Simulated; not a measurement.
**LiHIF (built on the sites of a database entry of LiHF2): from the cell to its phonons**

Wanted: vibrations and spectra of LiHIF (built on the sites of a database entry of LiHF2); the cell is already relaxed. After the zone centre comes a 3×3×3 q mesh on a 6×6×6 k mesh.

Method: DFT PBEsol, scalar-relativistic, plane waves, PAW.

The structure was built from a prototype and need not be the compound's stable phase.

### Step 1. Set-up

Symmetry: R3m, No. 160, trigonal system. The conventional cell has a = 4.225 Å, b = 4.225 Å, c = 17.375 Å, α = 90.00°, β = 90.00°, γ = 120.00°. Li has 3 I at 2.74 Å and 3 F at 2.79 Å nearest. H has 1 F at 0.98 Å nearest. F has 1 H at 0.98 Å nearest. Nearest to I lie 1 H at 2.22 Å and 3 Li at 2.74 Å. Farther neighbours and most contacts between anions are not listed.

Coordinates:

```cif
data_structure
_symmetry_space_group_name_H-M 'R3m:H'
_symmetry_Int_Tables_number 160
_cell_length_a 4.2252
_cell_length_b 4.2252
_cell_length_c 17.3749
_cell_angle_alpha 90.000
_cell_angle_beta 90.000
_cell_angle_gamma 120.000
_cell_volume 268.62
loop_
_atom_site_label
_atom_site_type_symbol
_atom_site_symmetry_multiplicity
_atom_site_Wyckoff_symbol
_atom_site_fract_x
_atom_site_fract_y
_atom_site_fract_z
_atom_site_occupancy
Li1 Li 3 a 0.66667 0.33333 0.32673 1
H1 H 3 a 0.33333 0.66667 0.19257 1
F1 F 3 a 0.33333 0.66667 0.24915 1
I1 I 3 a 0.33333 0.66667 0.06488 1
```

### Step 2. Zone-centre response

The cell comes from relaxations at this level that are not shown. The zone centre comes first: it holds the modes that light can see, as far as symmetry allows. The response to a homogeneous field gives the Born charges and the dielectric tensor, and its change with displacement the Raman tensors.

input.yaml reads:

```yaml
crystal:
  lattice:
    - [2.1125765614, 1.2196984836, 5.7916167841]
    - [-2.1125765614, 1.2196984836, 5.7916167841]
    - [0.0, -2.4393914556, 5.7916179448]
  atoms:
    - { symbol: Li, position: [0.0066020205, 0.0066020205, 0.0066020205] }
    - { symbol: H, position: [0.4740983944, 0.4740983944, 0.4740983944] }
    - { symbol: F, position: [0.4175124216, 0.4175124216, 0.4175124216] }
    - { symbol: I, position: [0.6017871637, 0.6017871637, 0.6017871637] }
kpoints:
  mp_grid: { grid: [6, 6, 6] }
hamiltonian:
  xc: pbesol
scf:
  occupations: { method: fixed }
output:
  eigenvalues: true
phonons:
  method: dfpt
  dielectric: true
  rigid_motions: translations
  raman: true
```

Launch:

```bash
> dft run input.yaml --threads 4 --pin off --max-ram 7168MiB --backend cpu --events-out ev --progress --plain --runs-dir out
```

Numbers of over 12 decimals in the logs are rounded to 6 here.

Log:

```text
Engine: dft, aarch64-unknown-linux-gnu
Pseudopotentials: kind: paw
Pseudopotential: Li, paw, valence charge 3, recommended cutoff 420 eV (normal), Li.paw
Pseudopotential: H, paw, valence charge 1, recommended cutoff 420 eV (normal), H.paw
Pseudopotential: F, paw, valence charge 7, recommended cutoff 420 eV (normal), F.paw
Pseudopotential: I, paw, valence charge 17, recommended cutoff 420 eV (normal), I.paw
Functional definition: PBEsol
  exchange = pbesol_x
  correlation = pbesol_c
Crystal: 4 atoms, lattice volume = 89.540 Å³
Basis set: ecut = 420 eV, 1753 PW (Γ), exchange–correlation on 90×90×90 points (8 copies of the dense FFT grid, shifted against one another)
Bands: 18, of which v1, the nominal top of the filled ones, is band 14 counted from 1 (13 counted from 0)
Symmetry: 6 space group operations
k-points: 68 of 216 (irreducible under 2 space group operations, time reversal used)
Non-local potential: Li, projectors of the file, l = 0: 3, l = 1: 2, l = 2: 1
Non-local potential: H, projectors of the file, l = 0: 2, l = 1: 1
Non-local potential: F, projectors of the file, l = 0: 2, l = 1: 2, l = 2: 1
Non-local potential: I, projectors of the file, l = 0: 2, l = 1: 2, l = 2: 2, l = 3: 2
PAW form: soft (Blöchl's): semilocal exchange-correlation on the pseudo side does not see the compensation charge
PAW frozen core: F, regenerated for the run's functional, and the local potential with it (the file was generated under x = pbe(κ = 0.804, μ = 0.219515), c = pbe(β = 0.066725))
PAW frozen core: I, regenerated for the run's functional, and the local potential with it (the file was generated under x = pbe(κ = 0.804, μ = 0.219515), c = pbe(β = 0.066725))
PAW one-centre angular grid: Li, 110 points (default); XC on 64 Gauss nodes
PAW one-centre angular grid: H, 110 points (default); XC on 64 Gauss nodes
PAW one-centre angular grid: F, 110 points (default); XC on 64 Gauss nodes
PAW one-centre angular grid: I, 590 points (default); XC on 64 Gauss nodes
Initial density: superposition of atomic densities (neutral atoms: chi_scale 0, normalization atom), corrected by the library's trained network
Initial wavefunctions: pseudopotential atomic-orbital guess
Functional: x = pbesol(κ = 0.804, μ = 0.123457), c = pbesol(β = 0.046)
SCF iter   1: F=—  HF=-8453.995540 eV  |F-HF|=—  |Δ(HF+E_count)|=         —  Δρ=4.67e-3  dr2=1.33e-2  ethr=1.77e-3  ⟨swp⟩=5.4  Hψ=5870  notcnv=0  defer=123
preconditioner: auto → Resta (q_TF=auto, 2.248 Å⁻¹)  ε∞=2.7  [insulator: Δε(μ)=3.495 eV  Ē_g=11.101 eV  n_scr=22 (ndim 8)  ℏωp=14.7 eV  f_vac=0.231  ε∞_Penn≈2.7]
SCF iter   2: F=—  HF=-8453.990449 eV  |F-HF|=—  |Δ(HF+E_count)|=   5.09e-3  Δρ=1.64e-3  dr2=1.48e-3  ethr=4.74e-5  ⟨swp⟩=2.0  Hψ=2451  notcnv=0  defer=136
SCF iter   3: F=—  HF=-8453.990211 eV  |F-HF|=—  |Δ(HF+E_count)|=   2.38e-4  Δρ=6.94e-4  dr2=3.62e-4  ethr=5.28e-6  ⟨swp⟩=2.0  Hψ=1904  notcnv=0  defer=136
SCF iter   4: F=—  HF=-8453.990238 eV  |F-HF|=—  |Δ(HF+E_count)|=   2.76e-5  Δρ=1.37e-4  dr2=2.10e-5  ethr=1.29e-6  ⟨swp⟩=2.0  Hψ=1840  notcnv=0  defer=136
SCF iter   5: F=—  HF=-8453.990249 eV  |F-HF|=—  |Δ(HF+E_count)|=   1.09e-5  Δρ=4.27e-5  dr2=2.40e-6  ethr=7.51e-8  ⟨swp⟩=2.1  Hψ=1812  notcnv=0  defer=112
SCF iter   6: F=—  HF=-8453.990258 eV  |F-HF|=—  |Δ(HF+E_count)|=   8.48e-6  Δρ=1.10e-5  dr2=1.38e-7  ethr=8.59e-9  ⟨swp⟩=2.1  Hψ=1847  notcnv=0  defer=77
SCF iter   7: F=—  HF=-8453.990258 eV  |F-HF|=—  |Δ(HF+E_count)|=   3.39e-7  Δρ=2.60e-6  dr2=1.12e-8  ethr=4.94e-10  ⟨swp⟩=2.1  Hψ=1696  notcnv=0  defer=80
SCF iter   8: F=—  HF=-8453.990258 eV  |F-HF|=—  |Δ(HF+E_count)|=   3.91e-8  Δρ=6.98e-7  dr2=6.15e-10  ethr=3.98e-11  ⟨swp⟩=2.2  Hψ=1807  notcnv=0  defer=81
SCF iter   9: F=-8453.990258 eV  HF=-8453.990258 eV  |F-HF|=5.28e-11  |Δ(HF+E_count)|=   2.43e-9  Δρ=1.72e-7  dr2=3.58e-11  ethr=1.00e-12  ⟨swp⟩=11.1  Hψ=8728  notcnv=0
SCF 1 converged in 9 iterations: F = -8453.990258 eV  dr2 = 3.58e-11
  greatest PAW one-centre occupation: 0.999 electrons in one spin orbital (limit 2), on the Li atom at site 0 (counted from 0), in its partial waves of l = 0
NSCF: frozen V_eff on 5 k-points
DFPT response loops at Γ: preconditioner auto → none (the input reference at scf.mixing.eps_inf says where Resta's filter doesn't serve); β = 0.50; Broyden in place of MSR1
── the response to a field inside a basis, on 8×8×8 k-points: an SCF that follows is theirs, and a resumed run solves both again ──
Bands: 15, of which v1, the nominal top of the filled ones, is band 14 counted from 1 (13 counted from 0)
k-points: 60 of 512 (time reversal used)
Initial density: handed on by an earlier stage of this run
Initial wavefunctions: pseudopotential atomic-orbital guess (no wavefunctions were taken with the density)
Eigensolver: Dense (60 Hₖ)
SCF iter   1: F=—  HF=-8453.991126 eV  |F-HF|=—  |Δ(HF+E_count)|=         —  Δρ=3.52e-4  dr2=1.95e-5  ethr=1.00e-1
preconditioner: auto → Resta (q_TF=auto, 2.248 Å⁻¹)  ε∞=3.3  [insulator: Δε(μ)=3.528 eV  Ē_g=9.645 eV  n_scr=22 (ndim 8)  ℏωp=14.7 eV  f_vac=0.229  ε∞_Penn≈3.3]
SCF iter   2: F=—  HF=-8453.991126 eV  |F-HF|=—  |Δ(HF+E_count)|=   4.55e-7  Δρ=1.47e-4  dr2=5.28e-6  ethr=6.95e-8
SCF iter   3: F=—  HF=-8453.991127 eV  |F-HF|=—  |Δ(HF+E_count)|=   9.12e-7  Δρ=6.33e-5  dr2=6.04e-7  ethr=1.89e-8
SCF iter   4: F=—  HF=-8453.991127 eV  |F-HF|=—  |Δ(HF+E_count)|=   2.45e-7  Δρ=3.01e-6  dr2=7.89e-9  ethr=2.16e-9
SCF iter   5: F=—  HF=-8453.991127 eV  |F-HF|=—  |Δ(HF+E_count)|=   3.10e-9  Δρ=7.29e-7  dr2=5.76e-10  ethr=2.82e-11
SCF iter   6: F=-8453.991127 eV  HF=-8453.991127 eV  |F-HF|=5.09e-11  |Δ(HF+E_count)|=  3.60e-10  Δρ=1.95e-7  dr2=5.48e-11  ethr=2.06e-12
SCF 1 converged in 6 iterations: F = -8453.991127 eV  dr2 = 5.48e-11
DFPT response loops at Γ: mixed as the last ones told, above
DFPT response loops at Γ: mixed as the last ones told, above
SCF converged after 9 iterations
Free energy (F): -8453.990258 eV
Harris-Foulkes:  -8453.990258 eV  (|F-HF|=5.28e-11)
Internal energy: -8453.990258 eV  (E = F + TS)
E sigma→0 (E₀):  -8453.990258 eV
Fermi energy:    1.381978 eV
--- Per-component energies (eV) ---
  E_band       = -594.770285
  E_kinetic    = 429.072723
  E_local      = -3247.764010  (includes V_loc(G=0)·N_el)
  E_nonlocal   = -45.870306
  E_hartree    = 1510.213215
  E_xc         = -224.106960
  E_vxc        = -253.555733  (∫ρ·V_xc dr)
  E_paw        = -4951.412695  (= ΣΔE_a)
  E_vpaw       = -497.080675  (= ΣTr[D̂ρ^β])
  E_aug_tail   = 0.001016  (compensation charges beyond the density's cutoff)
  E_ewald      = -1924.577826
  E_core_change = 0.454585  (= ΣΔE_core)
  E_smearing   = -0.000000  (= −TS)
  E_closure    = -0.000000  (closes the sum)
  Σ components = -8453.990258   (vs F -8453.990258, Δ=0.00e0)
--- Band table (eV; the first three rows and the last of 68) ---
  k-point 0: bands = [... 10 lower, -2.8761, 0.0255, 1.3648, 1.3648, 4.8536, 7.1230, 8.9844, 8.9844]
  k-point 1: bands = [... 10 lower, -2.8892, 0.0560, 0.6399, 1.1887, 5.2654, 7.7785, 8.9646, 9.4494]
  k-point 2: bands = [... 10 lower, -2.9153, -0.4569, 0.1654, 0.8775, 6.0907, 7.7032, 8.2261, 9.4304]
  k-point 67: bands = [... 10 lower, -2.8814, -0.6761, 1.3820, 1.3820, 6.4677, 7.2896, 8.4436, 8.9002]
--- Phonons (Γ-DFPT): 8 representative perturbations + reference, on 68 of 216 k-points (Σ response iterations 29) ---
  k mesh reduced under 2 symmetry operations, with k and −k counted as one. Each operation leaves every solved perturbation unchanged. A smaller set is not considered because the run solves the response to a homogeneous field
  ASR residual: 1.097e-4 → 0.000e0 eV/Å²; symmetrization residual: 2.297e-4 eV/Å²
  ASR residual per site (eV/Å²): 1.75e-5 1.95e-5 2.42e-5 1.10e-4
  Γ frequencies (cm⁻¹): -58.05 -58.05 0.00 0.00 0.00 209.82 231.57 231.57 253.00 657.91 657.91 2980.25
  ε∞ (high-frequency dielectric tensor):
        2.698673     0.000000     0.000000
        0.000000     2.698673    -0.000000
        0.000000    -0.000000     2.658325
  softest optical mode at Γ: -58.05 cm⁻¹; the repairs (sum rule, projections) moved no ω² at Γ by more than (27.37 cm⁻¹)²
  Born effective charges Z* (e; rows j = field, columns β = displacement):
    site 0:
         1.15482    0.00000    0.00000
        -0.00000    1.15482   -0.00000
         0.00000   -0.00000    0.93560
    site 1:
         0.19268    0.00000    0.00000
         0.00000    0.19268    0.00000
         0.00000    0.00000    2.08421
    site 2:
        -0.49220    0.00000   -0.00000
        -0.00000   -0.49220   -0.00000
         0.00000   -0.00000   -2.01930
    site 3:
        -0.85530    0.00000    0.00000
        -0.00000   -0.85530   -0.00000
         0.00000   -0.00000   -1.00051
  Z* charge neutrality: 6.027e-4 e pre-enforcement
  solved inside a basis spanned on kpoints, on 8×8×8 k-points: ε∞ is read to err by 6.4e-3, Z* by 1.8e-2 e (field_mesh: kpoints solves on kpoints); Z* is corrected for what the basis lacks
  Raman tensors (in the event stream and the table raman_tensors.tsv): an entry may err by 1.1e-1 Å², one of the second-order susceptibility by 1.8e-2 pm/V (basis, points and sum rule); their sum over the sites missed zero by 1.193e-4 Å² ahead of its enforcement
  optical modes at Γ without the LO–TO term, one row a degenerate level:
      ω (cm⁻¹)  modes    IR ((D/Å)²/amu)  static Raman (Å⁴/amu)  depolarisation
        -58.05      2             0.9452                 4.0268           0.750
        209.82      1             2.4762                 7.5647           0.016
        231.57      2             8.2982                 5.6285           0.750
        253.00      1             1.1405                33.8067           0.048
        657.91      2             2.1771                15.4935           0.750
       2980.25      1           103.8489              1147.0503           0.544
  optical modes at Γ + LO–TO along q̂ = [1.0000, 0.0000, 0.0000]:
      ω (cm⁻¹)  modes    IR ((D/Å)²/amu)  static Raman (Å⁴/amu)  depolarisation
        -58.05      1             0.4726                 2.0134           0.750
        -30.12      1             0.1618                 1.6486           0.750
        209.82      1             2.4762                 7.5647           0.016
        231.57      1             4.1491                 2.8142           0.750
        253.00      1             1.1405                33.8067           0.048
        301.41      1             4.1990                 3.9428           0.750
        657.91      1             1.0885                 7.7468           0.750
        666.00      1             1.3494                 6.8751           0.750
       2980.25      1           103.8489              1147.0503           0.544
  optical modes at Γ + LO–TO along q̂ = [0.0000, 1.0000, 0.0000]:
      ω (cm⁻¹)  modes    IR ((D/Å)²/amu)  static Raman (Å⁴/amu)  depolarisation
        -58.05      1             0.4726                 2.0134           0.750
        -30.12      1             0.1618                 1.6486           0.750
        209.82      1             2.4762                 7.5647           0.016
        231.57      1             4.1491                 2.8142           0.750
        253.00      1             1.1405                33.8067           0.048
        301.41      1             4.1990                 3.9428           0.750
        657.91      1             1.0885                 7.7468           0.750
        666.00      1             1.3494                 6.8751           0.750
       2980.25      1           103.8489              1147.0503           0.544
  optical modes at Γ + LO–TO along q̂ = [0.0000, 0.0000, 1.0000]:
      ω (cm⁻¹)  modes    IR ((D/Å)²/amu)  static Raman (Å⁴/amu)  depolarisation
        -58.05      2             0.9452                 4.0268           0.750
        231.57      2             8.2982                 5.6285           0.750
        233.03      1             0.3505                 2.2125           0.221
        288.17      1             2.6068                33.9168           0.014
        657.91      2             2.1771                15.4935           0.750
       3132.98      1           104.5083              1035.4079           0.534
```

Elapsed: 3.4 min, on 4 threads of Arm Neoverse V1, shared host; peak memory 1.4 GiB; 13 min of CPU time.

Reading the cycles: dr2 is the Hartree energy of the density residual (eV), the measure of convergence; HF is the Harris–Foulkes estimate of the energy, which meets the free energy F at convergence.

This step gave:

```yaml
gap_on_the_k_mesh: 3.472 eV
volume_per_atom: 22.38 Å³
sum_rule_residual_before_enforcement: 1.10e-4 eV/Å²
miss_of_the_charge_sum_rule: 6.03e-4 e
estimated_error_of_the_dielectric_tensor: 0.006432
estimated_error_of_the_born_charges: 0.01777 e
point_group: 3m
highest_optical_mode_at_the_zone_centre_no_lo_to_term: 2980 cm⁻¹
lowest_optical_zone_centre_mode: -58.05 cm⁻¹
mean_high_frequency_dielectric_constant: 2.685
largest_born_charge_third_of_the_trace: 1.082 e
top_of_the_zone_centre_spectrum_with_the_field: 3133 cm⁻¹
```

Without the LO-TO term. Patterns of degenerate modes are one choice out of their space. The modes at Γ (shares of kinetic energy by element, %) (negative means imaginary):

| mode | frequency (cm⁻¹) | symmetry | Li % | H % | F % | I % |
| --- | --- | --- | --- | --- | --- | --- |
| 1 | -58.0 | E | 5 | 2 | 83 | 10 |
| 2 | -58.0 | E | 5 | 2 | 83 | 10 |
| 3 | 0.0 | acoustic | 5 | 1 | 12 | 82 |
| 4 | 0.0 | acoustic | 5 | 1 | 12 | 82 |
| 5 | 0.0 | acoustic | 5 | 1 | 12 | 82 |
| 6 | 209.8 | A1 | 52 | 2 | 30 | 16 |
| 7 | 231.6 | E | 91 | 0 | 2 | 7 |
| 8 | 231.6 | E | 91 | 0 | 2 | 7 |
| 9 | 253.0 | A1 | 43 | 3 | 52 | 2 |
| 10 | 657.9 | E | 0 | 97 | 3 | 0 |
| 11 | 657.9 | E | 0 | 97 | 3 | 0 |
| 12 | 2980.2 | A1 | 0 | 95 | 5 | 0 |

Displacements in mode 1 (-58.0 cm⁻¹), the largest set to 1:
```
Li1 -0.32 -0.39  0.00
H2   0.61  0.74  0.00
F3   0.83  1.00  0.00
I4  -0.11 -0.13  0.00
```

Displacements in mode 10 (657.9 cm⁻¹), the largest set to 1:
```
Li1  0.01  0.00  0.00
H2   1.00  0.00  0.00
F3  -0.04  0.00  0.00
I4   0.00  0.00  0.00
```

Optical modes at the zone centre, without and with the macroscopic field of the longitudinal modes; each column is sorted by frequency, so a row need not hold one and the same mode. Modes with and without the field, by row:

| rank among optical modes | no field (cm⁻¹) | q along (1, 0, 0) (cm⁻¹) | q along (0, 0, 1) (cm⁻¹) |
| --- | --- | --- | --- |
| 1 | -58 | -58 | -58 |
| 2 | -58 | -30.1 | -58 |
| 3 | 209.8 | 209.8 | 231.6 |
| 4 | 231.6 | 231.6 | 231.6 |
| 5 | 231.6 | 253 | 233 |
| 6 | 253 | 301.4 | 288.2 |
| 7 | 657.9 | 657.9 | 657.9 |
| 8 | 657.9 | 666 | 657.9 |
| 9 | 2980 | 2980 | 3133 |

Born charge (rows field, columns displacement) (e), principal values of the symmetric part by kind of site:

| atom | atoms with these values | low | middle | high | mean |
| --- | --- | --- | --- | --- | --- |
| Li1 | 1 | 0.94 | 1.15 | 1.15 | 1.08 |
| H2 | 1 | 0.19 | 0.19 | 2.08 | 0.82 |
| F3 | 1 | -2.02 | -0.49 | -0.49 | -1.00 |
| I4 | 1 | -1.00 | -0.86 | -0.86 | -0.90 |

In full for F3:

```
-0.49  0.00  0.00
 0.00 -0.49  0.00
 0.00  0.00 -2.02
```

High-frequency dielectric tensor:

```
2.70 0.00 0.00
0.00 2.70 0.00
0.00 0.00 2.66
```

Transverse modes; imaginary modes are left out. Infrared lines, with heights relative to the strongest:

| position (cm⁻¹) | label | relative intensity |
| --- | --- | --- |
| 210 | A1 | 2.4 |
| 232 | E | 8.0 |
| 253 | A1 | 1.1 |
| 658 | E | 2.1 |
| 2980 | A1 | 100 |

Activity x (w_L - w)^4 (n + 1)/w, 532 nm, 300 K; imaginary modes are left out; modes without the macroscopic field alone. Raman lines, with heights relative to the strongest:

| position (cm⁻¹) | label | relative intensity |
| --- | --- | --- |
| 210 | A1 | 28 |
| 232 | E | 18 |
| 253 | A1 | 93 |
| 658 | E | 11 |
| 2980 | A1 | 100 |

Static second-order susceptibility (pm/V), twice the coefficient d of second-harmonic generation. Second order susceptibility, by row:

| field along | xx | yy | zz | yz | xz | xy |
| --- | --- | --- | --- | --- | --- | --- |
| x | 0 | 0 | 0 | 0 | -0.65 | -0.3 |
| y | -0.3 | 0.3 | 0 | -0.65 | 0 | 0 |
| z | -0.65 | -0.65 | 2.17 | 0 | 0 | 0 |

Before it was imposed, the acoustic sum rule was missed by 1.1e-4 eV/Å² and the charge sum rule by 6.0e-4 e. Small misses are needed for a sound result but don't prove that mesh and cutoff are converged. The lowest optical mode is imaginary, 58.0i cm⁻¹, so the energy falls along it.

(Part 1 of 2 ends here.)

[Logs are printed without paths, hosts, clocks, repeated set-up lines and the standing remarks that a program may print on its own settings, such as how far it seeks lower states.]

[Hosts, paths, dates, database ids (printed as entryN), source tags and the programs' standing remarks are cut or masked in the printed files.]
